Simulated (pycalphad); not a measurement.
Source of the numbers: pycalphad with the COST 507 light-alloy database (1999); pressure 1 atm. The database dates from 1999; later assessments differ in places, in temperatures and in the compounds included. Not assessed as a whole: an extrapolation from subsystems, which can miss ternary compounds. Phase fractions are per mole of atoms. Diffusion is slow at the low end, where real alloys seldom reach equilibrium.

**Question.** Give the equilibrium state of Al-10.96Fe-1.26Cu-2.469Mg (wt.%) at 617 °C.

**Answer.** fcc, fraction 0.485, with 0.03 Fe, 0.40 Cu, 1.9 Mg wt.%; liquid, fraction 0.280, with 0.37 Fe, 4.0 Cu, 5.9 Mg wt.%; AL13FE4, fraction 0.236, with 39.1 Fe, no Cu, no Mg wt.%.

**Question.** Give the equilibrium state of Al-10.96Fe-1.26Cu-2.469Mg (wt.%) at 97 °C.

**Answer.** fcc, fraction 0.696, with <0.01 Fe, <0.01 Cu, 0.51 Mg wt.%; AL13FE4, fraction 0.240, with 38.9 Fe, no Cu, no Mg wt.%; TAU, fraction 0.064, with no Fe, 19.4 Cu, 32.8 Mg wt.%.

Database names, with the compositions (at.%) that they take in these runs: AL13FE4: Al 76 Fe 24; TAU: Al 50-52 Mg 39 Cu 9. An entry "none" or "no" means that the model of the phase leaves that element out.
